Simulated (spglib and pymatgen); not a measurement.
Consider the following.

```cif
data_Cr4Hg2S8
_chemical_formula_sum 'Cr4 Hg2 S8'
_space_group_name_H-M_alt 'P 1'
_space_group_IT_number 1
_cell_length_a 7.28355
_cell_length_b 7.28355
_cell_length_c 7.28355
_cell_angle_alpha 60.000
_cell_angle_beta 60.000
_cell_angle_gamma 60.000
loop_
_space_group_symop_operation_xyz
  'x, y, z'
loop_
_atom_site_label
_atom_site_type_symbol
_atom_site_fract_x
_atom_site_fract_y
_atom_site_fract_z
_atom_site_occupancy
Cr1 Cr 0.62500 0.62500 0.62500 1
Cr2 Cr 0.12500 0.62500 0.62500 1
Cr3 Cr 0.62500 0.62500 0.12500 1
Cr4 Cr 0.62500 0.12500 0.62500 1
Hg1 Hg 0.00000 0.00000 0.00000 1
Hg2 Hg 0.25000 0.25000 0.25000 1
S1 S 0.39093 0.82721 0.39093 1
S2 S 0.85907 0.85907 0.85907 1
S3 S 0.82721 0.39093 0.39093 1
S4 S 0.85907 0.85907 0.42279 1
S5 S 0.39093 0.39093 0.82721 1
S6 S 0.42279 0.85907 0.85907 1
S7 S 0.39093 0.39093 0.39093 1
S8 S 0.85907 0.42279 0.85907 1
```

Problem. Determine the space group and list the independent atoms.

Solution. Cubic, point group m-3m, Pearson symbol cF56, spinel structure; the primitive cell holds 14 atoms. Sites, in one of the equivalent choices of origin:

Space group Fd-3m, origin choice 1 (No. 227); a = b = c = 10.3005 Å, α = β = γ = 90.00°

| atom | site | symmetry | x | y | z |
|---|---|---|---|---|---|
| Cr | 16c | .-3m | 0.1250 | 0.1250 | 0.1250 |
| Hg | 8b | -43m | 0.5000 | 0.5000 | 0.5000 |
| S | 32e | .3m | 0.3591 | 0.3591 | 0.3591 |

Coordinates from mp-15973 of the Materials Project (computed, not measured). By spglib and pymatgen, symprec 0.01 Å.
